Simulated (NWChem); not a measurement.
Species: C3H6Si; SMILES C#CC[SiH3]

Program: NWChem. Medium grid unless said otherwise, to which SCAN and Minnesota functionals are sensitive. The geometry was optimised at B3LYP/6-31G* (spherical d).

Task: Order these by “highest occupied level (eV)”, lowest first: B3LYP/def2-TZVP; r2SCAN/def2-TZVP; CAM-B3LYP/def2-TZVP; Hartree-Fock/def2-TZVP.

Result: Hartree-Fock/def2-TZVP (-10.12), CAM-B3LYP/def2-TZVP (-8.82), B3LYP/def2-TZVP (-7.26), r2SCAN/def2-TZVP (-6.52)
